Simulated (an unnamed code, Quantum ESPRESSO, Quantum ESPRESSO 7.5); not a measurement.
**C2 chain between two B chains: ballistic transmission**

Wanted: the transmission near the Fermi level and the conductance of this junction: C2 chain between two B chains.

Main program and level: Quantum ESPRESSO 7.5; plane-wave DFT, LDA, GBRV ultrasoft pseudopotentials (cross-check by the unnamed code with PAW datasets).

### Step 1. The starting structure

The cell holds 14 atoms: 12 B and 2 C. Cell: a = 7.500 Å, b = 7.500 Å, c = 21.018 Å, α = 90.0°, β = 90.0°, γ = 90.0°. Regions: left lead, 6 atoms (6 B); channel, 2 atoms (2 C); right lead, 6 atoms (6 B). Vacuum lies along a and b. The structure is stacked along c, and the current runs across the ab planes.

### Step 2. Self-consistent run

One periodic cell holds a stretch of lead, the junction and more lead; the atoms stay as built.

File scf.in:

```
&control
  prefix = 'scf'
  outdir = './out'
  pseudo_dir = './pseudo'
  calculation = 'scf'
  tprnfor = .true.
/
&system
  ibrav = 0
  nat = 14
  ntyp = 2
  ecutwfc = 34
  ecutrho = 170
  occupations = 'smearing'
  smearing = 'mv'
  degauss = 0.01
/
&electrons
  conv_thr = 1e-07
  mixing_beta = 0.25
  electron_maxstep = 120
  mixing_mode = 'local-TF'
/
ATOMIC_SPECIES
  B   10.8100  b_lda_v1.4.uspp.F.UPF
  C   12.0110  c_lda_v1.2.uspp.F.UPF
CELL_PARAMETERS angstrom
  7.50000000000000 0.00000000000000 0.00000000000000
  0.00000000000000 7.50000000000000 0.00000000000000
  0.00000000000000 0.00000000000000 21.01820000000000
ATOMIC_POSITIONS crystal
  B   0.500000000000 0.500000000000 0.000000000000
  B   0.500000000000 0.500000000000 0.073745610947
  B   0.500000000000 0.500000000000 0.147491221893
  B   0.500000000000 0.500000000000 0.221236832840
  B   0.500000000000 0.500000000000 0.294982443787
  B   0.500000000000 0.500000000000 0.368728054734
  C   0.500000000000 0.500000000000 0.433866839216
  C   0.500000000000 0.500000000000 0.492387549838
  B   0.500000000000 0.500000000000 0.557526334320
  B   0.500000000000 0.500000000000 0.631271945266
  B   0.500000000000 0.500000000000 0.705017556213
  B   0.500000000000 0.500000000000 0.778763167160
  B   0.500000000000 0.500000000000 0.852508778107
  B   0.500000000000 0.500000000000 0.926254389053
K_POINTS automatic
  1 1 3 0 0 0
```

On the command line:

```bash
> OMP_NUM_THREADS=1 mpirun -n 2 pw.x -nk 1 -in scf.in > scf.out
```

Log:

```text
Program PWSCF v.7.5 starts
[citation notice left out]

     Parallel version (MPI & OpenMP), running on       2 processor cores
     Number of MPI processes:                 2
     Threads/MPI process:                     1

     MPI processes distributed on     1 nodes
[...]
Current dimensions of program PWSCF are:
     Max number of different atomic species (ntypx) = 10
     Max number of k-points (npk) =  40000
     Max angular momentum in pseudopotentials (lmaxx) =  4
     Message from routine setup:
     using ibrav=0 with symmetry is DISCOURAGED, use correct ibrav instead

     R & G space division:  proc/nbgrp/npool/nimage =       2
     Subspace diagonalization in iterative solution of the eigenvalue problem:
     a serial algorithm will be used

     Parallelization info
     --------------------
     sticks:   dense  smooth     PW     G-vecs:    dense   smooth      PW
     Min        1354    1088    276               149382   106878   13742
     Max        1355    1089    277               149395   106885   13749
     Sum        2709    2177    553               298777   213763   27491

     Using Slab Decomposition

     bravais-lattice index     =            0
     lattice parameter (alat)  =      14.1729  a.u.
     unit-cell volume          =    7978.3787 (a.u.)^3
     number of atoms/cell      =           14
     number of atomic types    =            2
     number of electrons       =        44.00
     number of Kohn-Sham states=           26
     kinetic-energy cutoff     =      34.0000  Ry
     charge density cutoff     =     170.0000  Ry
     scf convergence threshold =      1.0E-07
     mixing beta               =       0.2500
     number of iterations used =            8  local-TF  mixing
     Exchange-correlation= SLA  PZ   NOGX NOGC
                           (   1   1   0   0   0   0   0)

     celldm(1)=  14.172946  celldm(2)=   0.000000  celldm(3)=   0.000000
     celldm(4)=   0.000000  celldm(5)=   0.000000  celldm(6)=   0.000000

     crystal axes: (cart. coord. in units of alat)
               a(1) = (   1.000000   0.000000   0.000000 )
               a(2) = (   0.000000   1.000000   0.000000 )
               a(3) = (   0.000000   0.000000   2.802427 )

     reciprocal axes: (cart. coord. in units 2 pi/alat)
               b(1) = (  1.000000  0.000000  0.000000 )
               b(2) = (  0.000000  1.000000  0.000000 )
               b(3) = (  0.000000  0.000000  0.356834 )

     PseudoPot. # 1 for B  read from file:
     ./pseudo/b_lda_v1.4.uspp.F.UPF
     Pseudo is Ultrasoft + core correction, Zval =  3.0
     Generated by new atomic code, or converted to UPF format
     Using radial grid of  781 points,  4 beta functions with:
                l(1) =   0
                l(2) =   0
                l(3) =   1
                l(4) =   1
     Q(r) pseudized with  8 coefficients,  rinner =    1.100   1.100   1.100

     PseudoPot. # 2 for C  read from file:
     ./pseudo/c_lda_v1.2.uspp.F.UPF
     Pseudo is Ultrasoft + core correction, Zval =  4.0
     Generated by new atomic code, or converted to UPF format
     Using radial grid of  721 points,  4 beta functions with:
                l(1) =   0
                l(2) =   0
                l(3) =   1
                l(4) =   1
     Q(r) pseudized with  8 coefficients,  rinner =    1.100   1.100   1.100

     atomic species   valence    mass     pseudopotential
     B                 3.00    10.81000     B ( 1.00)
     C                 4.00    12.01100     C ( 1.00)

      8 Sym. Ops. (no inversion) found

   Cartesian axes

     site n.     atom                  positions (alat units)
         1        B      tau(   1) = (   0.5000000   0.5000000   0.0000000  )
         2        B      tau(   2) = (   0.5000000   0.5000000   0.2066667  )
         3        B      tau(   3) = (   0.5000000   0.5000000   0.4133333  )
         4        B      tau(   4) = (   0.5000000   0.5000000   0.6200000  )
         5        B      tau(   5) = (   0.5000000   0.5000000   0.8266667  )
         6        B      tau(   6) = (   0.5000000   0.5000000   1.0333333  )
         7        C      tau(   7) = (   0.5000000   0.5000000   1.2158800  )
         8        C      tau(   8) = (   0.5000000   0.5000000   1.3798800  )
         9        B      tau(   9) = (   0.5000000   0.5000000   1.5624267  )
        10        B      tau(  10) = (   0.5000000   0.5000000   1.7690933  )
        11        B      tau(  11) = (   0.5000000   0.5000000   1.9757600  )
        12        B      tau(  12) = (   0.5000000   0.5000000   2.1824267  )
        13        B      tau(  13) = (   0.5000000   0.5000000   2.3890933  )
        14        B      tau(  14) = (   0.5000000   0.5000000   2.5957600  )

     number of k points=     2  Marzari-Vanderbilt smearing, width (Ry)=  0.0100
                       cart. coord. in units 2pi/alat
        k(    1) = (   0.0000000   0.0000000   0.0000000), wk =   0.6666667
        k(    2) = (   0.0000000   0.0000000   0.1189445), wk =   1.3333333

     Dense  grid:   298777 G-vectors     FFT dimensions: (  60,  60, 180)

     Smooth grid:   213763 G-vectors     FFT dimensions: (  54,  54, 150)

     Estimated max dynamical RAM per process >     304.60 MB

     Estimated total dynamical RAM >     609.19 MB

     Initial potential from superposition of free atoms

     starting charge      43.9971, renormalised to      44.0000

     negative rho (up, down):  7.137E-07 0.000E+00
     Starting wfcs are   56 randomized atomic wfcs

     total cpu time spent up to now is        1.7 secs

     per-process dynamical memory:   124.8 Mb

     Self-consistent Calculation

     iteration #  1     ecut=    34.00 Ry     beta= 0.25
     Davidson diagonalization with overlap
     ethr =  1.00E-02,  avg # of iterations =  2.0

     total cpu time spent up to now is        4.7 secs

     total energy              =     -98.33165928 Ry
     estimated scf accuracy    <       2.32008603 Ry

     iteration #  2     ecut=    34.00 Ry     beta= 0.25
[...]
total energy              =     -97.71621107 Ry
     estimated scf accuracy    <       1.52712104 Ry

     iteration #  3     ecut=    34.00 Ry     beta= 0.25
[...]
total energy              =     -97.71287654 Ry
     estimated scf accuracy    <       0.24563766 Ry

     iteration #  4     ecut=    34.00 Ry     beta= 0.25
[...]
total energy              =     -97.74330071 Ry
     estimated scf accuracy    <       0.07448870 Ry

     iteration #  5     ecut=    34.00 Ry     beta= 0.25
[...]
total energy              =     -97.71794459 Ry
     estimated scf accuracy    <       0.07027553 Ry

     iteration #  6     ecut=    34.00 Ry     beta= 0.25
[...]
total energy              =     -97.72255876 Ry
     estimated scf accuracy    <       0.03189657 Ry

     iteration #  7     ecut=    34.00 Ry     beta= 0.25
[...]
total energy              =     -97.72122366 Ry
     estimated scf accuracy    <       0.02732109 Ry

     iteration #  8     ecut=    34.00 Ry     beta= 0.25
[...]
total energy              =     -97.71901920 Ry
     estimated scf accuracy    <       0.01268945 Ry

     iteration #  9     ecut=    34.00 Ry     beta= 0.25
[...]
total energy              =     -97.72419610 Ry
     estimated scf accuracy    <       0.00418809 Ry

     iteration # 10     ecut=    34.00 Ry     beta= 0.25
[...]
negative rho (up, down):  1.715E-04 0.000E+00

[...]
total energy              =     -97.72407227 Ry
     estimated scf accuracy    <       0.00387505 Ry

     iteration # 11     ecut=    34.00 Ry     beta= 0.25
[...]
negative rho (up, down):  2.151E-04 0.000E+00

[...]
total energy              =     -97.72398723 Ry
     estimated scf accuracy    <       0.00143827 Ry

     iteration # 12     ecut=    34.00 Ry     beta= 0.25
[...]
negative rho (up, down):  1.571E-04 0.000E+00

[...]
total energy              =     -97.72428457 Ry
     estimated scf accuracy    <       0.00005928 Ry

     iteration # 13     ecut=    34.00 Ry     beta= 0.25
[...]
negative rho (up, down):  4.452E-05 0.000E+00

[...]
total energy              =     -97.72430224 Ry
     estimated scf accuracy    <       0.00004207 Ry

     iteration # 14     ecut=    34.00 Ry     beta= 0.25
[...]
negative rho (up, down):  1.452E-05 0.000E+00

[...]
total energy              =     -97.72435708 Ry
     estimated scf accuracy    <       0.00002525 Ry

[...]
iteration # 19     ecut=    34.00 Ry     beta= 0.25
[...]
negative rho (up, down):  9.807E-05 0.000E+00

[...]
total energy              =     -97.72438153 Ry
     estimated scf accuracy    <       0.00001854 Ry

     iteration # 20     ecut=    34.00 Ry     beta= 0.25
[...]
negative rho (up, down):  1.265E-04 0.000E+00

[...]
total energy              =     -97.72438115 Ry
     estimated scf accuracy    <       0.00000428 Ry

     iteration # 21     ecut=    34.00 Ry     beta= 0.25
[...]
negative rho (up, down):  2.133E-04 0.000E+00

[...]
total energy              =     -97.72438216 Ry
     estimated scf accuracy    <       0.00000050 Ry

     iteration # 22     ecut=    34.00 Ry     beta= 0.25
[...]
negative rho (up, down):  1.521E-04 0.000E+00

[...]
total energy              =     -97.72438237 Ry
     estimated scf accuracy    <       0.00000046 Ry

     iteration # 23     ecut=    34.00 Ry     beta= 0.25
[...]
negative rho (up, down):  9.380E-05 0.000E+00

[...]
total energy              =     -97.72438224 Ry
     estimated scf accuracy    <       0.00000033 Ry

     iteration # 24     ecut=    34.00 Ry     beta= 0.25
[...]
negative rho (up, down):  1.171E-04 0.000E+00

[...]
total energy              =     -97.72438239 Ry
     estimated scf accuracy    <       0.00000026 Ry

     iteration # 25     ecut=    34.00 Ry     beta= 0.25
[...]
negative rho (up, down):  1.213E-04 0.000E+00

[...]
total energy              =     -97.72438235 Ry
     estimated scf accuracy    <       0.00000013 Ry

     iteration # 26     ecut=    34.00 Ry     beta= 0.25
[...]
negative rho (up, down):  1.120E-04 0.000E+00

[...]
End of self-consistent calculation

          k = 0.0000 0.0000 0.0000 ( 26737 PWs)   bands (ev):

   -18.6617 -14.2019 -12.6215 -12.4097 -12.2854 -11.7779 -11.4978 -10.8106
   -10.3043  -9.5414  -8.9193  -8.2048  -8.0227  -8.0227  -7.6600  -7.2527
    -5.4961  -5.4961  -5.4436  -5.4436  -4.6736  -4.6736  -4.6545  -4.6545
    -3.1618  -3.1618

          k = 0.0000 0.0000 0.1189 ( 26726 PWs)   bands (ev):

   -18.6617 -14.2019 -12.6047 -12.4778 -12.1829 -11.8970 -11.3795 -10.9066
   -10.2260  -9.5991  -8.8791  -8.2287  -8.0227  -8.0227  -7.6482  -7.2557
    -5.5643  -5.5643  -5.2867  -5.2867  -5.0149  -5.0149  -4.2318  -4.2318
    -3.7226  -3.7226

     the Fermi energy is    -4.6461 ev

!    total energy              =     -97.72438237 Ry
     estimated scf accuracy    <          7.6E-09 Ry
     smearing contrib. (-TS)   =      -0.00395992 Ry
     internal energy E=F+TS    =     -97.72042245 Ry

     The total energy is F=E-TS. E is the sum of the following terms:
     one-electron contribution =    -169.00279623 Ry
     hartree contribution      =      89.97905675 Ry
     xc contribution           =     -40.07966477 Ry
     ewald contribution        =      21.38298180 Ry

     convergence has been achieved in  26 iterations

     negative rho (up, down):  1.120E-04 0.000E+00

     Forces acting on atoms (cartesian axes, Ry/au):

     atom    1 type  1   force =     0.00000000    0.00000000   -0.00139078
     atom    2 type  1   force =     0.00000000    0.00000000   -0.00149713
     atom    3 type  1   force =     0.00000000    0.00000000    0.00311868
     atom    4 type  1   force =     0.00000000    0.00000000    0.00434907
     atom    5 type  1   force =     0.00000000    0.00000000   -0.00084643
     atom    6 type  1   force =     0.00000000    0.00000000   -0.07943048
     atom    7 type  2   force =     0.00000000    0.00000000   -0.04198591
     atom    8 type  2   force =     0.00000000    0.00000000    0.04198783
     atom    9 type  1   force =     0.00000000    0.00000000    0.07942038
     atom   10 type  1   force =     0.00000000    0.00000000    0.00085338
     atom   11 type  1   force =     0.00000000    0.00000000   -0.00434465
     atom   12 type  1   force =     0.00000000    0.00000000   -0.00312031
     atom   13 type  1   force =     0.00000000    0.00000000    0.00149105
     atom   14 type  1   force =     0.00000000    0.00000000    0.00139530

     Total force =     0.127317     Total SCF correction =     0.000081

[...]
=------------------------------------------------------------------------------=
   JOB DONE.
=------------------------------------------------------------------------------=
```

Wall time 68 s (2 MPI ranks of Arm Neoverse V1, shared host); peak memory 0.6 GiB; 2.3 min of CPU time.

Numbers from this step:

* free energy: -1329.6080 eV
* Fermi energy: -4.646 eV

The program's own clock; routines nest. Time by routine:

| routine | wall time (s) | calls |
| --- | --- | --- |
| PWSCF | 67.42 | 1 |
| electrons | 64.97 | 1 |
| c_bands | 31.53 | 26 |
| cegterg | 30.73 | 52 |
| h_psi | 25.47 | 189 |
| fftw | 23.53 | 8174 |
| vloc_psi | 20.97 | 189 |
| mix_rho | 16.03 | 26 |
| sum_band | 11.25 | 26 |
| ffts | 10.16 | 2512 |
| newd | 5.58 | 27 |
| calbec | 3.2 | 249 |
| h_psi:calbec | 2.23 | 189 |
| add_vuspsi | 2.2 | 189 |

The run needed 26 iterations to bring the estimated error under 1e-07 Ry; the largest force on any atom, held or free, is 2.04 eV/Å.

[end of part 1 of 4]

[Logs are printed without paths, hosts, clocks, repeated set-up lines and the standing remarks that a program may print on its own settings, such as how far it seeks lower states.]

[Hosts, paths, dates, database ids (printed as entryN), source tags and the programs' standing remarks are cut or masked in the printed files.]

[Maps of the electrostatic potential energy from the unnamed code leave out the sawtooth potential of an applied field or a dipole correction, so their vacuum need not be flat; planar profiles and work functions include it.]
